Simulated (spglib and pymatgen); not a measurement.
# GeI4 in Pa-3

Space group Pa-3 (No. 205); a = b = c = 12.300 Å, α = β = γ = 90.00°

```
atom  site  symmetry       x       y       z
----  ----  --------  ------  ------  ------
Ge      8c       .3.  0.1308  0.1308  0.1308
I       8c       .3.  0.2487  0.2487  0.2487
I      24d         1  0.0051  0.2501  0.0207
```

Task: Generate every atomic position in the conventional cell.

Result: 40 atoms, in fractional coordinates:

| atom | x | y | z |
|---|---|---|---|
| Ge | 0.1308 | 0.1308 | 0.1308 |
| Ge | 0.1308 | 0.3692 | 0.6308 |
| Ge | 0.3692 | 0.6308 | 0.1308 |
| Ge | 0.3692 | 0.8692 | 0.6308 |
| Ge | 0.6308 | 0.1308 | 0.3692 |
| Ge | 0.6308 | 0.3692 | 0.8692 |
| Ge | 0.8692 | 0.6308 | 0.3692 |
| Ge | 0.8692 | 0.8692 | 0.8692 |
| I | 0.2487 | 0.2487 | 0.2487 |
| I | 0.2487 | 0.2513 | 0.7487 |
| I | 0.2513 | 0.7487 | 0.2487 |
| I | 0.2513 | 0.7513 | 0.7487 |
| I | 0.7487 | 0.2487 | 0.2513 |
| I | 0.7487 | 0.2513 | 0.7513 |
| I | 0.7513 | 0.7487 | 0.2513 |
| I | 0.7513 | 0.7513 | 0.7513 |
| I | 0.0051 | 0.2499 | 0.5207 |
| I | 0.0051 | 0.2501 | 0.0207 |
| I | 0.0207 | 0.0051 | 0.2501 |
| I | 0.0207 | 0.4949 | 0.7501 |
| I | 0.2499 | 0.5207 | 0.0051 |
| I | 0.2499 | 0.9793 | 0.5051 |
| I | 0.2501 | 0.0207 | 0.0051 |
| I | 0.2501 | 0.4793 | 0.5051 |
| I | 0.4793 | 0.5051 | 0.2501 |
| I | 0.4793 | 0.9949 | 0.7501 |
| I | 0.4949 | 0.7499 | 0.5207 |
| I | 0.4949 | 0.7501 | 0.0207 |
| I | 0.5051 | 0.2499 | 0.9793 |
| I | 0.5051 | 0.2501 | 0.4793 |
| I | 0.5207 | 0.0051 | 0.2499 |
| I | 0.5207 | 0.4949 | 0.7499 |
| I | 0.7499 | 0.5207 | 0.4949 |
| I | 0.7499 | 0.9793 | 0.9949 |
| I | 0.7501 | 0.0207 | 0.4949 |
| I | 0.7501 | 0.4793 | 0.9949 |
| I | 0.9793 | 0.5051 | 0.2499 |
| I | 0.9793 | 0.9949 | 0.7499 |
| I | 0.9949 | 0.7499 | 0.9793 |
| I | 0.9949 | 0.7501 | 0.4793 |

The structure is the DFT-relaxed one (GGA, GGA+U or r2SCAN) of Materials Project entry mp-23266. Worked out with spglib and pymatgen to 0.01 Å.
